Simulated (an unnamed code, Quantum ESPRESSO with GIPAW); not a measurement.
# HfTaNO3: reducing one 17O shielding tensor by hand

A GIPAW calculation (PBEsol, plane-wave PAW, Quantum ESPRESSO with GIPAW in a patched development version; no macroscopic shape term) gives this shielding tensor, in ppm and Cartesian axes, for one O site of HfTaNO3 (atom 4; bound to Hf2; site symmetry mm2):

```
    -13.59        0.00        0.00
      0.00     -172.53        0.00
      0.00        0.00     -178.43
```

The cell is the Pmm2 form of a database entry, atoms and cell relaxed, static and at 0 K, with no spin-orbit coupling beside its heavy atoms.

**Task.** Find the isotropic shielding, the principal values, span and skew, and the reduced anisotropy and asymmetry.

1. The isotropic value is a third of the trace: (-13.59 − 172.53 − 178.43) / 3 = -121.5 ppm.

2. Line positions depend to first order on the symmetric part alone, (σ + σᵀ)/2, which here differs from the tensor by rounding at most. Less the isotropic value it is

```
    107.93        0.00        0.00
      0.00      -51.01        0.00
      0.00        0.00      -56.91
```

3. For this traceless matrix D, let p = tr(D²)/6 = 2915 and q = det(D)/2 = 156674. With φ = arccos(q / p^(3/2)) / 3 = 1.81°, the eigenvalues are 2√p cos(φ + 120°·m): 107.9, -51.0 and -56.9. So σ11 = -178.4, σ22 = -172.5 and σ33 = -13.6 ppm.

4. Span Ω = σ33 − σ11 = 164.8 ppm. Skew κ = 3(σ_iso − σ22)/Ω = 0.93.

5. In the Haeberlen order, zz is the value farthest from σ_iso (-13.6), yy the nearest (-172.5). The reduced anisotropy is σ_zz − σ_iso = 107.9 ppm and η = (σ_yy − σ_xx)/(σ_zz − σ_iso) = 0.05.

6. From the shielding alone, a static powder pattern of a rigid site is 164.8 ppm wide, with its peak 158.9 ppm from the most shielded edge; the quadrupolar coupling of this nucleus reshapes it and can swamp it.

Measured cost (HfTaNO3, 6 atoms), on shared hosts:

| program | run | level | k-mesh | cutoff | hardware | wall time |
| --- | --- | --- | --- | --- | --- | --- |
| unnamed code | SCF and fields at the nuclei | PBEsol | 8×8×6 | 420 eV | 4 threads of Arm Neoverse N1 | 8.8 s |

Each time is that of one step. Some steps read the files of earlier runs, which need not all be listed here.

[Banner, clock, file and message-heading lines were taken out of the pw.x and gipaw.x logs.]

[Logs are printed without paths, hosts, clocks, repeated set-up lines and the standing remarks that a program may print on its own settings, such as how far it seeks lower states.]

[Hosts, paths, dates, database ids (printed as entryN), source tags and the programs' standing remarks are cut or masked in the printed files.]

[This study's Quantum ESPRESSO runs used a patched development version (8.0dev).]
